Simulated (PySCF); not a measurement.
CH₃BrF₂Si, SMILES F[Si](Br)(C)F. Atoms are numbered in the order given.

```xyz
8

C     -1.5803    -1.6151     0.0000
Si     0.0689    -0.8044     0.0000
F      0.9274    -1.2500     1.2896
F      0.9274    -1.2500    -1.2896
Br    -0.0686     1.3947     0.0000
H     -2.1557    -1.3255     0.8922
H     -2.1557    -1.3255    -0.8922
H     -1.4627    -2.7105     0.0000
```
Charge 0, spin multiplicity 1.

The structure is a stationary point at r2SCAN-D4/def2-SVP.

Computed with CAM-B3LYP/def2-TZVP run with PySCF.

Symmetry labels are those of the subgroup Cs that the program uses (full group Cs).

Q: List the valence orbital energies around the gap with their symmetry. (Estimate from the structure and the level; the computed values follow.)

A: 
```json
[
 {"orbital": "HOMO−7", "symmetry": "A\"", "energy (eV)": "-14.26"},
 {"orbital": "HOMO−6", "symmetry": "A\"", "energy (eV)": "-13.92"},
 {"orbital": "HOMO−5", "symmetry": "A'", "energy (eV)": "-13.74"},
 {"orbital": "HOMO−4", "symmetry": "A\"", "energy (eV)": "-13.36"},
 {"orbital": "HOMO−3", "symmetry": "A'", "energy (eV)": "-13.02"},
 {"orbital": "HOMO−2", "symmetry": "A'", "energy (eV)": "-11.45"},
 {"orbital": "HOMO−1", "symmetry": "A\"", "energy (eV)": "-10.39"},
 {"orbital": "HOMO", "symmetry": "A'", "energy (eV)": "-10.33"},
 {"orbital": "LUMO", "symmetry": "A'", "energy (eV)": "1.37"},
 {"orbital": "LUMO+1", "symmetry": "A'", "energy (eV)": "2.16"},
 {"orbital": "LUMO+2", "symmetry": "A\"", "energy (eV)": "2.17"},
 {"orbital": "LUMO+3", "symmetry": "A'", "energy (eV)": "2.46"}
]
```
